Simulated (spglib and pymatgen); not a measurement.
**Mn₃IrN: one structure**

The cell below is in an arbitrary setting: basis, origin, orientation and order of atoms are not standard.

```
CELL_PARAMETERS angstrom
     -3.90704     3.90704     0.00000
      0.00000     0.00000     3.90704
      3.90704     3.90704     3.90704
ATOMIC_POSITIONS crystal
  Ir 0.58726 0.28981 0.25966
  Ir 0.08726 0.78981 0.75966
  Mn 0.33726 0.53981 0.50966
  Mn 0.83726 0.03981 0.00966
  Mn 0.83726 0.53981 0.50966
  Mn 0.58726 0.78981 0.75966
  Mn 0.33726 0.03981 0.00966
  Mn 0.08726 0.28981 0.25966
  N  0.08726 0.78981 0.25966
  N  0.58726 0.28981 0.75966
```

Q: Determine the space group and list the independent atoms.

A: Cubic, point group m-3m, Pearson symbol cP5, anti-perovskite structure; the primitive cell holds 5 atoms. Sites, in one of the equivalent choices of origin:

Space group Pm-3m (No. 221); a = 3.907 Å, b = 3.907 Å, c = 3.907 Å, α = 90.00°, β = 90.00°, γ = 90.00°

```csv
atom,site,symmetry,x,y,z
Mn,3c,4/mm.m,0.0000,0.5000,0.5000
Ir,1a,m-3m,0.0000,0.0000,0.0000
N,1b,m-3m,0.5000,0.5000,0.5000
```

Coordinates from mp-22502 of the Materials Project (computed, not measured). Analysis: spglib and pymatgen, 0.01 Å.
